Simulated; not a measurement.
# How CeP2H2O6 absorbs and reflects light

Aim: the dielectric function of CeP2H2O6, and the optical constants that follow from it.

Calculated with an electronic-structure code; DFT, PBE, plane-wave PAW, default files, scalar-relativistic, independent-particle optical response without local fields.

In doubt: a part-filled 4f shell, where there is one, can sit in one of many states, so energies may not be the lowest and differences between runs may mislead.

### Step 1. Set-up

The structure is trigonal, space group P-3m1 (No. 164). The conventional cell has a = 5.686 Å, b = 5.686 Å, c = 5.610 Å, α = 90.00°, β = 90.00°, γ = 120.00°. Nearest to Ce lie 6 O at 2.22 Å. P has 1 H at 1.44 Å and 3 O at 1.52 Å nearest. O has 1 P at 1.52 Å and 1 Ce at 2.22 Å nearest. Nearest to H lie 1 P at 1.44 Å. Farther neighbours and most contacts between anions are not listed.

As a file:

```cif
data_structure
_symmetry_space_group_name_H-M 'P 1'
_symmetry_Int_Tables_number 1
_cell_length_a 5.6859
_cell_length_b 5.6859
_cell_length_c 5.6099
_cell_angle_alpha 90.000
_cell_angle_beta 90.000
_cell_angle_gamma 120.000
_cell_volume 157.07
loop_
_atom_site_label
_atom_site_type_symbol
_atom_site_fract_x
_atom_site_fract_y
_atom_site_fract_z
_atom_site_occupancy
Ce1 Ce 0.00000 0.00000 0.50000 1
P2 P 0.33333 0.66667 0.80161 1
P3 P 0.66667 0.33333 0.19839 1
O4 O 0.18585 0.81415 0.72380 1
O5 O 0.18585 0.37170 0.72380 1
O6 O 0.62830 0.81415 0.72380 1
O7 O 0.81415 0.18585 0.27620 1
O8 O 0.37170 0.18585 0.27620 1
O9 O 0.81415 0.62830 0.27620 1
H10 H 0.33333 0.66667 0.05900 1
H11 H 0.66667 0.33333 0.94100 1
```

### Step 2. Spectrum

The spectrum is a sum over vertical transitions between filled and empty bands at the fixed density, so many empty bands are needed.

The input, input.yaml:

```yaml
crystal:
  lattice:
    - [5.6859, 0.0, 0.0]
    - [-2.84295, 4.9241338434, 0.0]
    - [0.0, 0.0, 5.6099]
  atoms:
    - { symbol: Ce, position: [0.0, 0.0, 0.5], spin: 1.0 }
    - { symbol: P, position: [0.3333333333, 0.6666666667, 0.80161] }
    - { symbol: P, position: [0.6666666667, 0.3333333333, 0.19839] }
    - { symbol: O, position: [0.18585, 0.81415, 0.7238] }
    - { symbol: O, position: [0.18585, 0.3717, 0.7238] }
    - { symbol: O, position: [0.6283, 0.81415, 0.7238] }
    - { symbol: O, position: [0.81415, 0.18585, 0.2762] }
    - { symbol: O, position: [0.3717, 0.18585, 0.2762] }
    - { symbol: O, position: [0.81415, 0.6283, 0.2762] }
    - { symbol: H, position: [0.3333333333, 0.6666666667, 0.059] }
    - { symbol: H, position: [0.6666666667, 0.3333333333, 0.941] }
magnetization:
  spin_polarized: true
kpoints:
  mp_grid: { grid: [5, 5, 4] }
scf:
  occupations: { method: fermi_dirac, width: 0.05 }
hamiltonian:
  xc: pbe
  pseudopotentials: { kind: paw }
output:
  optics:
    e_range: [0, 14]
    de: 0.05
    sigma: 0.15
    nscf_kmesh: { grid: [6, 6, 4] }
    bands: { spectra_wanted_up_to: 14 }
```

Launch:

```console
dft run input.yaml --threads 4 --pin off --max-ram 8192MiB --backend cpu --events-out ev --progress --plain --runs-dir out
```

Numbers of over 12 decimals in the logs are rounded to 6 here.

Output:

```text
Engine: dft, x86_64-unknown-linux-gnu
Pseudopotentials: kind: paw
Pseudopotential: Ce, paw, valence charge 12, recommended cutoff 420 eV (normal), Ce.paw
Pseudopotential: P, paw, valence charge 5, recommended cutoff 420 eV (normal), P.paw
Pseudopotential: O, paw, valence charge 6, recommended cutoff 420 eV (normal), O.paw
Pseudopotential: H, paw, valence charge 1, recommended cutoff 420 eV (normal), H.paw
Functional definition: PBE
  parameter kappa = 0.804
  parameter beta = 0.066725
  exchange = pbe_x(kappa = kappa, mu = beta*pi^2/3)
  correlation = pbe_c(beta = beta)
Crystal: 11 atoms, lattice volume = 157.067 Å³
Basis set: ecut = 420 eV, 3055 PW (Γ)
Bands: 42, of which v1, the nominal top of the filled ones, is band 30 counted from 1 (29 counted from 0)
Symmetry: 12 space group operations
Space group: P-3m1 (ITA 164), of the structure as read, at distance tolerance 5.4e-5 Å
Magnetic group: BNS 164.85 (UNI 1315), of the structure as read, at distance tolerance 5.4e-5 Å
k-points: 17 of 100
Non-local potential: Ce, projectors of the file, l = 0: 3, l = 1: 2, l = 2: 2, l = 3: 3
Non-local potential: P, projectors of the file, l = 0: 2, l = 1: 2, l = 2: 2
Non-local potential: O, projectors of the file, l = 0: 2, l = 1: 2, l = 2: 1
Non-local potential: H, projectors of the file, l = 0: 2, l = 1: 1
PAW form: soft (Blöchl's): semilocal exchange-correlation on the pseudo side does not see the compensation charge
PAW one-centre angular grid: Ce, 590 points (default); XC on 64 Gauss nodes
PAW one-centre angular grid: P, 110 points (default); XC on 64 Gauss nodes
PAW one-centre angular grid: O, 110 points (default); XC on 64 Gauss nodes
PAW one-centre angular grid: H, 110 points (default); XC on 64 Gauss nodes
Initial density: superposition of atomic densities (chi_scale 0.1, normalization cell, long waves kept (reshape's long-wave potential 0.02 eV rms))
Starting moments: Σ|m| = 1 μB on 1 of 11 sites
Initial wavefunctions: pseudopotential atomic-orbital guess
Functional: x = pbe(κ = 0.804, μ = 0.219515), c = pbe(β = 0.066725)
SCF iter   1: F=—  HF=-11536.386961 eV  |F-HF|=—  |Δ(HF+E_count)|=         —  Δρ=6.51e-2 (↑6.51e-2 ↓6.42e-2)  dr2=1.65e1  dr2_m=5.30e-1  M=0.000 μB ∫|m|=0.070 μB  β_m=0.30  ethr=3.10e-3  ⟨swp⟩=8.3  Hψ=7129  notcnv=0  defer=14
Mixer restart at iter 1: flushing history
preconditioner: auto → Resta (q_TF=auto, 2.324 Å⁻¹)  ε∞=4.6  [insulator: Δε(μ)=2.171 eV  Ē_g=11.963 eV  σ=0.050 eV  W_gap=1.00  n_scr=28 (ndim 8)  ℏωp=22.6 eV  f_vac=0.013  D(μ)=0.00/eV (n_scr^D=0)  ε∞_Penn≈4.6]
spin=Collinear: Resta preconditioning applied to the charge; magnetization (m = ρ↑ − ρ↓) channel mixes plain (no charge-response kernel on spin).
SCF iter   2: F=—  HF=-11533.079025 eV  |F-HF|=—  |Δ(HF+E_count)|=    3.31e0  Δρ=4.05e-2 (↑3.93e-2 ↓4.05e-2)  dr2=5.51e0  dr2_m=2.61e-1  M=0.000 μB ∫|m|=0.063 μB  β_m=0.48  ethr=3.10e-3  ⟨swp⟩=3.1  Hψ=3247  notcnv=0  defer=152
SCF iter   3: F=—  HF=-11531.538460 eV  |F-HF|=—  |Δ(HF+E_count)|=    1.54e0  Δρ=1.26e-2 (↑1.09e-2 ↓1.26e-2)  dr2=5.80e-1  dr2_m=2.27e-2  M=0.000 μB ∫|m|=0.030 μB  β_m=0.61  ethr=3.10e-3  ⟨swp⟩=3.0  Hψ=2876  notcnv=0  defer=152
SCF iter   4: F=—  HF=-11531.429751 eV  |F-HF|=—  |Δ(HF+E_count)|=   1.09e-1  Δρ=2.09e-3 (↑2.09e-3 ↓2.05e-3)  dr2=4.36e-2  dr2_m=5.33e-5  M=-0.000 μB ∫|m|=0.005 μB  β_m=0.80  ethr=9.67e-4  ⟨swp⟩=4.9  Hψ=3186  notcnv=0  defer=68
SCF iter   5: F=—  HF=-11531.445483 eV  |F-HF|=—  |Δ(HF+E_count)|=   1.57e-2  Δρ=6.08e-4 (↑5.59e-4 ↓6.08e-4)  dr2=3.06e-3  dr2_m=1.19e-5  M=-0.000 μB ∫|m|=0.001 μB  β_m=0.90  ethr=7.26e-5  ⟨swp⟩=3.9  Hψ=3030  notcnv=0  defer=40
SCF iter   6: F=—  HF=-11531.451432 eV  |F-HF|=—  |Δ(HF+E_count)|=   5.95e-3  Δρ=1.91e-4 (↑1.91e-4 ↓1.87e-4)  dr2=2.63e-4  dr2_m=6.38e-8  M=-0.000 μB ∫|m|=0.000 μB  β_m=0.95  ethr=5.11e-6  ⟨swp⟩=2.7  Hψ=2815  notcnv=0  defer=40
SCF iter   7: F=—  HF=-11531.451880 eV  |F-HF|=—  |Δ(HF+E_count)|=   4.48e-4  Δρ=4.98e-5 (↑4.98e-5 ↓4.90e-5)  dr2=1.29e-5  dr2_m=9.77e-9  M=0.000 μB ∫|m|=0.000 μB  β_m=0.96  ethr=4.39e-7  ⟨swp⟩=2.0  Hψ=2799  notcnv=0  defer=40
SCF iter   8: F=—  HF=-11531.451890 eV  |F-HF|=—  |Δ(HF+E_count)|=   1.02e-5  Δρ=1.39e-5 (↑1.39e-5 ↓1.35e-5)  dr2=1.86e-6  dr2_m=1.45e-9  M=0.000 μB ∫|m|=0.000 μB  β_m=0.98  ethr=2.14e-8  ⟨swp⟩=2.3  Hψ=2496  notcnv=0  defer=40
SCF iter   9: F=—  HF=-11531.451893 eV  |F-HF|=—  |Δ(HF+E_count)|=   2.90e-6  Δρ=3.16e-6 (↑3.16e-6 ↓3.14e-6)  dr2=1.31e-7  dr2_m=6.77e-11  M=0.000 μB ∫|m|=0.000 μB  β_m=0.99  ethr=3.11e-9  ⟨swp⟩=2.0  Hψ=2119  notcnv=0  defer=40
SCF iter  10: F=—  HF=-11531.451893 eV  |F-HF|=—  |Δ(HF+E_count)|=   1.83e-7  Δρ=7.52e-7 (↑7.44e-7 ↓7.52e-7)  dr2=4.12e-9  dr2_m=2.10e-12  M=-0.000 μB ∫|m|=0.000 μB  β_m=1.00  ethr=2.18e-10  ⟨swp⟩=2.0  Hψ=2562  notcnv=0  defer=40
SCF iter  11: F=—  HF=-11531.451893 eV  |F-HF|=—  |Δ(HF+E_count)|=   3.77e-9  Δρ=3.71e-7 (↑3.71e-7 ↓3.62e-7)  dr2=8.98e-10  dr2_m=1.56e-13  M=-0.000 μB ∫|m|=0.000 μB  β_m=0.96  ethr=6.87e-12  ⟨swp⟩=2.0  Hψ=2420  notcnv=0  defer=40
SCF iter  12: F=—  HF=-11531.451893 eV  |F-HF|=—  |Δ(HF+E_count)|=  3.53e-10  Δρ=1.11e-7 (↑1.11e-7 ↓1.11e-7)  dr2=8.83e-11  dr2_m=5.70e-14  M=-0.000 μB ∫|m|=0.000 μB  β_m=0.98  ethr=1.50e-12  ⟨swp⟩=2.0  Hψ=2463  notcnv=0  defer=40
SCF iter  13: F=—  HF=-11531.451893 eV  |F-HF|=—  |Δ(HF+E_count)|=  7.46e-11  Δρ=3.45e-8 (↑3.45e-8 ↓3.20e-8)  dr2=7.23e-12  dr2_m=6.58e-15  M=-0.000 μB ∫|m|=0.000 μB  β_m=0.99  ethr=1.00e-12  ⟨swp⟩=1.9  Hψ=1702  notcnv=0  defer=40
SCF iter  14: F=-11531.451893 eV  HF=-11531.451893 eV  |F-HF|=5.46e-12  |Δ(HF+E_count)|=  5.46e-12  Δρ=2.59e-8 (↑2.59e-8 ↓2.55e-8)  dr2=5.72e-12  dr2_m=1.30e-16  M=0.000 μB ∫|m|=0.000 μB  ethr=1.00e-12  ⟨swp⟩=12.3  Hψ=6350  notcnv=0
SCF 1 converged in 14 iterations: F = -11531.451893 eV  dr2 = 5.72e-12
  greatest PAW one-centre occupation: 0.990 electrons in one spin orbital (limit 2), on the Ce atom at site 0 (counted from 0), in its partial waves of l = 0
WARN: the starting moments were not kept: the SCF closed with an absolute magnetisation of 9.7e-9 μB, where they sum to 1 μB in size (1 site). That is at most 0.1 of that sum. Measured as dr2_m measures the in/out step, that magnetisation stands 1.0e-17 eV from none, at or under the dr2_threshold of 1.0e-11 eV: it is no larger than a step whose dr2_m would equal this threshold. The system may hold no moment; this SCF [...]
NSCF: frozen V_eff on 24 k-points
output.optics: what the bands over the 82 summed would add to eps1, eps2 and the energy-loss function is held between a lower and an upper bound (8 Lanczos steps). eps1, eps2 and their loss function (loss_summed_bands) are given on every row as the summed bands alone make them. Along an axis, on a row where the two bounds hold the loss function to about 1 % of the greater of itself and 0.5 % of |1/eps|, its cell (loss_completed) is given, with the completed eps1 and eps2 that it is formed of (a cell that is left empty reads nan in the table and null in the record). The two bounds hold it so along every axis on all 281 rows up to 14.000 eV. [rest of the remark cut]
SCF converged after 14 iterations
Magnetization: 0.0000 μB (30.0000 up, 30.0000 down)
Absolute magnetization: 0.0000 μB (∫|ρ↑−ρ↓|, with the PAW one-centre terms)
Spin contamination: 0.0000 ħ² per cell (⟨S²⟩ above its minimum at these occupations)
Per-site moments (μB) at R_I (Å): [(1.2744850887700596e-9, 0.915552), (-1.548701853457165e-10, 0.595622), (-1.5487018794847053e-10, 0.595622), (-5.982755954963766e-10, 0.625610), (-5.982755996247869e-10, 0.625610), (-5.982755966942526e-10, 0.625610), (-5.982756028525549e-10, 0.625610), (-5.982756256161946e-10, 0.625610), (-5.982756046528469e-10, 0.625610), (2.9214137805281224e-11, 0.595622), (2.921415861171218e-11, 0.595622)]
Free energy (F): -11531.451893 eV
Harris-Foulkes:  -11531.451893 eV  (|F-HF|=5.46e-12)
Internal energy: -11531.451893 eV  (E = F + TS)
E sigma→0 (E₀):  -11531.451893 eV
Entropy (-TS):   -0.000000 eV (-0.000 meV/atom)
Fermi energy:    3.421574 eV
--- Per-component energies (eV) ---
  E_band       = -333.275295
  E_kinetic    = 1637.315408
  E_local      = -4020.743857  (includes V_loc(G=0)·N_el)
  E_nonlocal   = 286.208973
  E_hartree    = 1464.080559
  E_xc         = -820.133255
  E_vxc        = -973.784902  (∫ρ·V_xc dr)
  E_paw        = -7559.809522  (= ΣΔE_a)
  E_vpaw       = -190.444426  (= ΣTr[D̂ρ^β])
  E_aug_tail   = 0.012372  (compensation charges beyond the density's cutoff)
  E_ewald      = -2518.382571
  E_smearing   = -0.000000  (= −TS)
  E_closure    = -0.000000  (closes the sum)
  Σ components = -11531.451893   (vs F -11531.451893, Δ=0.00e0)
--- Band table (eV; the first three rows and the last of 34) ---
  k-point 0 ↑: bands = [... 26 lower, 1.7427, 1.7427, 2.1880, 2.7320, 4.2787, 4.4326, 4.4326, 4.6290, ... 8 higher]
  k-point 1 ↑: bands = [... 26 lower, 1.7995, 1.7995, 2.2109, 2.7025, 4.2782, 4.4352, 4.4352, 4.6335, ... 8 higher]
  k-point 2 ↑: bands = [... 26 lower, 1.8390, 1.8739, 2.2370, 2.6704, 4.2778, 4.4379, 4.4379, 4.6379, ... 8 higher]
  k-point 16 ↓: bands = [... 26 lower, 1.6614, 1.8340, 2.2691, 2.3346, 4.2836, 4.4124, 4.4717, 4.4740, ... 8 higher]
```

The job ended after 4.9 min (4 threads of Intel Xeon at 2.50GHz (Skylake/Cascade Lake), shared host; peak memory 2.1 GiB).

Numbers from this step:

* electronic dielectric constant ε∞, mean over x, y and z (by symmetry where fewer were run): 3.875
* absorption onset, first axis (α over 10⁴ cm⁻¹, or the direct gap if that lies higher): 1.671 eV
* main peak of Im epsilon, first axis: 2.252 eV
* photocurrent from vertical transitions in a film 500 nm thick on a perfect mirror (two passes), AM1.5G, no front reflection, all carriers collected: 23.91 mA/cm²
* least direct gap on the mesh: 1.547 eV
* bands summed: 82
* spectra valid up to: 23.08 eV
* program's estimate of the k-sum error in Im epsilon: 0.09 %
* electrons in the f-sum: 36.51

The Im ε has structure finer than the step of the table below, so its rows give means over 0.5 eV, whole bins alone (the curve runs from 0 to 14 eV). Peaks (eV: height): E ∥ x or y 2.25: 4.39, 3.10: 3.22, 7.55: 3.75, 9.15: 3.49, 11.90: 2.56; E ∥ z 2.05: 1.19, 3.00: 2.63, 4.60: 1.02, 7.95: 3.86, 9.00: 4.08, 12.00: 2.65.

Table of Im ε by photon energy; means over each step:

| photon energy (eV) | E ∥ x or y | E ∥ z |
| --- | --- | --- |
| 1.0 | 0 | 0 |
| 1.5 | 0.100 | 0.0113 |
| 2.0 | 2.01 | 0.796 |
| 2.5 | 2.74 | 1.29 |
| 3.0 | 2.54 | 2.19 |
| 3.5 | 1.51 | 1.19 |
| 4.0 | 1.20 | 0.675 |
| 4.5 | 0.886 | 0.860 |
| 5.0 | 0.106 | 0.196 |
| 5.5 | 0.0445 | 0.0574 |
| 6.0 | 0.238 | 0.192 |
| 6.5 | 0.754 | 0.450 |
| 7.0 | 2.55 | 1.34 |
| 7.5 | 3.45 | 2.67 |
| 8.0 | 2.67 | 3.63 |
| 8.5 | 2.71 | 3.47 |
| 9.0 | 3.24 | 3.92 |
| 9.5 | 2.54 | 2.12 |
| 10.0 | 2.20 | 1.40 |
| 10.5 | 2.47 | 1.51 |
| 11.0 | 1.91 | 1.74 |
| 11.5 | 1.94 | 1.55 |
| 12.0 | 2.44 | 2.49 |
| 12.5 | 2.31 | 2.21 |
| 13.0 | 2.04 | 2.09 |
| 13.5 | 1.78 | 2.06 |

The Re ε by photon energy:

| photon energy (eV) | E ∥ x or y | E ∥ z |
| --- | --- | --- |
| 0.0 | 4.08 | 3.46 |
| 0.5 | 4.13 | 3.49 |
| 1.0 | 4.33 | 3.60 |
| 1.5 | 4.93 | 3.88 |
| 2.0 | 6.50 | 4.23 |
| 2.5 | 2.78 | 4.51 |
| 3.0 | 3.60 | 3.21 |
| 3.5 | 1.92 | 2.58 |
| 4.0 | 2.52 | 2.24 |
| 4.5 | 1.97 | 2.72 |
| 5.0 | 2.52 | 2.42 |
| 5.5 | 3.24 | 3.14 |
| 6.0 | 3.89 | 3.55 |
| 6.5 | 4.80 | 4.25 |
| 7.0 | 4.73 | 4.60 |
| 7.5 | 3.69 | 4.24 |
| 8.0 | 2.39 | 3.31 |
| 8.5 | 2.98 | 2.74 |
| 9.0 | 2.45 | 1.48 |
| 9.5 | 1.37 | 0.331 |
| 10.0 | 1.85 | 1.33 |
| 10.5 | 1.69 | 1.65 |
| 11.0 | 1.18 | 1.80 |
| 11.5 | 1.89 | 1.90 |
| 12.0 | 1.39 | 1.82 |
| 12.5 | 1.32 | 1.32 |
| 13.0 | 0.804 | 1.05 |
| 13.5 | 1.12 | 0.880 |
| 14.0 | 1.12 | 0.879 |

The reflectivity at normal incidence has structure finer than the step of the table below, so its rows give means over 0.5 eV, whole bins alone (the curve runs from 0 to 14 eV). Peaks (eV: height): E ∥ x or y 2.20: 22.7, 3.05: 16.8, 7.50: 19.2, 9.20: 18.6, 10.65: 14.4, 12.80: 14.9; E ∥ z 1.90: 13.6, 2.95: 14.7, 7.90: 19.7, 9.20: 24.2, 11.15: 9.19, 12.05: 14.2, 13.55: 13.8.

The reflectivity at normal incidence by photon energy; means over each step:

| photon energy (eV) | E ∥ x or y (%) | E ∥ z (%) |
| --- | --- | --- |
| 0.5 | 11.6 | 9.19 |
| 1.0 | 12.4 | 9.61 |
| 1.5 | 14.6 | 10.8 |
| 2.0 | 19.8 | 12.3 |
| 2.5 | 14.8 | 13.1 |
| 3.0 | 14.7 | 13.0 |
| 3.5 | 7.95 | 7.14 |
| 4.0 | 7.41 | 5.52 |
| 4.5 | 5.09 | 6.81 |
| 5.0 | 5.18 | 4.97 |
| 5.5 | 8.15 | 7.70 |
| 6.0 | 10.7 | 9.49 |
| 6.5 | 14.3 | 12.2 |
| 7.0 | 17.4 | 14.8 |
| 7.5 | 18.4 | 17.2 |
| 8.0 | 14.1 | 18.9 |
| 8.5 | 14.5 | 17.8 |
| 9.0 | 17.0 | 22.2 |
| 9.5 | 14.2 | 16.5 |
| 10.0 | 11.6 | 7.12 |
| 10.5 | 13.5 | 7.45 |
| 11.0 | 10.6 | 8.83 |
| 11.5 | 9.99 | 8.06 |
| 12.0 | 13.5 | 13.4 |
| 12.5 | 13.2 | 12.4 |
| 13.0 | 13.0 | 12.2 |
| 13.5 | 10.1 | 12.9 |

Values under 1 per cm are given as 1. The absorption coefficient by photon energy:

| photon energy (eV) | E ∥ x or y (1/cm) | E ∥ z (1/cm) |
| --- | --- | --- |
| 0.0 | 1 | 1 |
| 0.5 | 1 | 1 |
| 1.0 | 1 | 1 |
| 1.5 | 551 | 4.28 |
| 2.0 | 58554 | 57438 |
| 2.5 | 1.7e5 | 86595 |
| 3.0 | 2.2e5 | 2.1e5 |
| 3.5 | 1.8e5 | 1.1e5 |
| 4.0 | 1.5e5 | 67947 |
| 4.5 | 1.4e5 | 1.3e5 |
| 5.0 | 11076 | 16740 |
| 5.5 | 7947 | 8475 |
| 6.0 | 38211 | 32144 |
| 6.5 | 87274 | 57095 |
| 7.0 | 4.5e5 | 2.0e5 |
| 7.5 | 6.7e5 | 4.8e5 |
| 8.0 | 6.0e5 | 7.6e5 |
| 8.5 | 6.3e5 | 7.4e5 |
| 9.0 | 8.3e5 | 1.1e6 |
| 9.5 | 8.0e5 | 8.8e5 |
| 10.0 | 7.1e5 | 5.3e5 |
| 10.5 | 8.7e5 | 5.6e5 |
| 11.0 | 7.8e5 | 6.6e5 |
| 11.5 | 7.1e5 | 5.4e5 |
| 12.0 | 1.0e6 | 1.0e6 |
| 12.5 | 1.0e6 | 9.7e5 |
| 13.0 | 1.1e6 | 1.1e6 |
| 13.5 | 9.7e5 | 1.2e6 |
| 14.0 | 1.2e6 | 1.0e6 |

Refractive index n and extinction k against photon energy:

| photon energy (eV) | n, E ∥ x or y | k, E ∥ x or y | n, E ∥ z | k, E ∥ z |
| --- | --- | --- | --- | --- |
| 0.0 | 2.02 | 0 | 1.86 | 0 |
| 0.5 | 2.03 | 0 | 1.87 | 0 |
| 1.0 | 2.08 | 0 | 1.90 | 0 |
| 1.5 | 2.22 | 0.00362 | 1.97 | 2.8e-5 |
| 2.0 | 2.56 | 0.289 | 2.08 | 0.283 |
| 2.5 | 1.80 | 0.686 | 2.15 | 0.342 |
| 3.0 | 2.03 | 0.731 | 1.92 | 0.685 |
| 3.5 | 1.48 | 0.505 | 1.64 | 0.315 |
| 4.0 | 1.63 | 0.377 | 1.51 | 0.168 |
| 4.5 | 1.44 | 0.315 | 1.67 | 0.287 |
| 5.0 | 1.59 | 0.0219 | 1.55 | 0.0330 |
| 5.5 | 1.80 | 0.0143 | 1.77 | 0.0152 |
| 6.0 | 1.97 | 0.0628 | 1.89 | 0.0529 |
| 6.5 | 2.19 | 0.132 | 2.06 | 0.0867 |
| 7.0 | 2.27 | 0.635 | 2.16 | 0.278 |
| 7.5 | 2.11 | 0.878 | 2.15 | 0.632 |
| 8.0 | 1.72 | 0.745 | 2.05 | 0.933 |
| 8.5 | 1.88 | 0.737 | 1.87 | 0.864 |
| 9.0 | 1.81 | 0.912 | 1.71 | 1.20 |
| 9.5 | 1.44 | 0.835 | 1.08 | 0.911 |
| 10.0 | 1.53 | 0.704 | 1.27 | 0.522 |
| 10.5 | 1.53 | 0.815 | 1.39 | 0.531 |
| 11.0 | 1.29 | 0.697 | 1.47 | 0.596 |
| 11.5 | 1.50 | 0.608 | 1.45 | 0.463 |
| 12.0 | 1.45 | 0.854 | 1.59 | 0.835 |
| 12.5 | 1.41 | 0.810 | 1.38 | 0.765 |
| 13.0 | 1.22 | 0.822 | 1.30 | 0.803 |
| 13.5 | 1.28 | 0.709 | 1.27 | 0.857 |
| 14.0 | 1.35 | 0.837 | 1.17 | 0.702 |

At chosen wavelengths:

| wavelength (nm) | n xy | k xy | R (%) xy | 1/α xy | n z | k z | R (%) z | 1/α z |
| --- | --- | --- | --- | --- | --- | --- | --- | --- |
| 1550 | 2.06 | 0.000 | 11.9 | over 1 mm | 1.88 | 0.000 | 9.4 | over 1 mm |
| 1064 | 2.11 | 0.000 | 12.7 | over 1 mm | 1.91 | 0.000 | 9.8 | over 1 mm |
| 633 | 2.51 | 0.231 | 18.9 | 218 nm | 2.12 | 0.247 | 13.4 | 204 nm |
| 532 | 2.06 | 0.955 | 19.8 | 44 nm | 2.05 | 0.148 | 12.1 | 285 nm |
| 405 | 1.93 | 0.828 | 16.8 | 39 nm | 1.80 | 0.719 | 13.9 | 45 nm |
| 308 | 1.63 | 0.380 | 7.7 | 64 nm | 1.53 | 0.153 | 4.7 | 161 nm |
| 248 | 1.59 | 0.022 | 5.1 | 897 nm | 1.55 | 0.033 | 4.7 | 592 nm |

Rows near the edge hang on the gap, which this functional as a rule makes too small, and phonon-assisted absorption is left out.

At 1064 nm the birefringence n(z) − n(x) is -0.197: the crystal is uniaxial negative at this level.

The f-sum over the summed bands holds 36.5 of the cell's 60 electrons outside the frozen cores. Up to 14 eV the strength has a mean oscillator energy of 7.1 eV, and these transitions give 80 % of ε∞ − 1 along x; the rest comes from higher ones.

### Step 3. Summary of results

```yaml
electronic_dielectric_constant_eps_infinity_mean_over_x_y_and_z_by_symmetry_where_fewer_were_run_independent_particles: 3.88
absorption_onset_first_axis_alpha_over_1e4_cm_minus1_or_the_direct_gap_if_that_lies_higher: 1.67 eV
main_peak_of_im_epsilon_first_axis: 2.25 eV
photocurrent_from_vertical_transitions_in_a_film_500_nm_thick_on_a_perfect_mirror_two_passes_am1p5g_no_front_reflection_all_carriers_collected: 23.9 mA/cm²
```

What this shows: At this level (PBE, independent particles) CeP2H2O6 has a mean ε∞ = 3.88 and n = 2.06 at 1550 nm (E ∥ x); absorption sets in near 1.7 eV, and Im ε peaks at 2.3 eV (E ∥ x). The absorption coefficient passes 10⁴ cm⁻¹ at 1.67 eV, inside the visible range. Distinct maxima of Im ε, read by a parabola through the highest points, lie at 2.25 eV (4.4), 3.08 eV (3.2), 7.55 eV (3.8) and 9.13 eV (3.5) for E ∥ x or y. The static values by axis are 4.08 (xy), 3.46 (z). The f-sum over the summed bands holds 36.5 of the cell's 60 electrons outside the frozen cores. Up to 14 eV the strength has a mean oscillator energy of 7.1 eV, and these transitions give 80 % of ε∞ − 1 along x; the rest comes from higher ones. At 1064 nm the birefringence n(z) − n(x) is -0.197: the crystal is uniaxial negative at this level. Excitons and phonon-assisted transitions are missing, and so are local fields; PBE gaps are as a rule too small, which pulls the onset down and ε∞ up. In the base run ε includes the program's bounded estimate of what the bands above those summed add. Open f shells are treated without a Hubbard term, which puts f bands too near the Fermi level. Spin-orbit coupling is left out although heavy atoms are present.

[Logs are printed without paths, hosts, clocks, repeated set-up lines and the standing remarks that a program may print on its own settings, such as how far it seeks lower states.]

[Hosts, paths, dates, database ids (printed as entryN), source tags and the programs' standing remarks are cut or masked in the printed files.]
